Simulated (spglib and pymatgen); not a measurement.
```cif
data_Ge8Rh16Y4
_chemical_formula_sum 'Y4 Ge8 Rh16'
_space_group_name_H-M_alt 'Pnma'
_space_group_IT_number 62
_space_group_name_Hall '-P 2ac 2n'
_cell_length_a 11.54820
_cell_length_b 4.23300
_cell_length_c 9.17393
_cell_angle_alpha 90.000
_cell_angle_beta 90.000
_cell_angle_gamma 90.000
loop_
_atom_site_label
_atom_site_type_symbol
_atom_site_symmetry_multiplicity
_atom_site_Wyckoff_symbol
_atom_site_fract_x
_atom_site_fract_y
_atom_site_fract_z
_atom_site_occupancy
Y1 Y 4 c 0.32540 0.25000 0.35102 1
Ge1 Ge 4 c 0.13883 0.25000 0.08568 1
Ge2 Ge 4 c 0.05940 0.25000 0.61798 1
Rh1 Rh 4 c 0.00162 0.75000 0.11505 1
Rh2 Rh 4 c 0.23086 0.75000 0.18784 1
Rh3 Rh 4 c 0.05982 0.25000 0.32890 1
Rh4 Rh 4 c 0.34494 0.25000 0.00309 1
```

### Question
Which lines does a powder of this crystal give with Mo Kα radiation (λ = 0.71073 Å)?

### Answer
Simulated powder pattern, Mo Kα, λ = 0.71073 Å (kinematic, ideal powder, no thermal factors, no anomalous dispersion; the 30 strongest lines at most, above 1 %, up to 2θ = 45°):

| 2θ (°) | d (Å) | I/Imax (%) | hkl |
|---|---|---|---|
| 16.73 | 2.443 | 13 | (402) |
| 16.86 | 2.424 | 100 | (113) |
| 16.89 | 2.420 | 50 | (312) |
| 17.07 | 2.394 | 26 | (303) |
| 17.14 | 2.385 | 62 | (410) |
| 17.71 | 2.308 | 41 | (411) |
| 17.83 | 2.293 | 11 | (004) |
| 17.95 | 2.278 | 38 | (213) |
| 19.19 | 2.131 | 11 | (204) |
| 19.33 | 2.116 | 79 | (020)+(412) |
| 20.68 | 1.980 | 41 | (511) |
| 20.78 | 1.970 | 14 | (304) |
| 21.52 | 1.904 | 13 | (214) |
| 21.78 | 1.881 | 9.9 | (413) |
| 22.23 | 1.843 | 13 | (503) |
| 22.62 | 1.812 | 7.8 | (105) |
| 23.10 | 1.775 | 7.5 | (602) |
| 25.67 | 1.600 | 7.7 | (422) |
| 25.90 | 1.586 | 16 | (323) |
| 26.41 | 1.555 | 7.4 | (024) |
| 27.37 | 1.502 | 7.8 | (224) |
| 28.53 | 1.442 | 11 | (324) |
| 29.63 | 1.390 | 11 | (523) |
| 32.05 | 1.287 | 12 | (416) |
| 32.41 | 1.273 | 14 | (133) |
| 32.56 | 1.268 | 9.2 | (430) |
| 33.77 | 1.224 | 12 | (217) |
| 34.63 | 1.194 | 8.2 | (531) |
| 39.12 | 1.061 | 8.0 | (725) |
| 39.24 | 1.058 | 8.5 | (040) |

The structure is the DFT-relaxed one (GGA, GGA+U or r2SCAN) of Materials Project entry mp-1192507. Worked out with spglib and pymatgen to 0.01 Å.
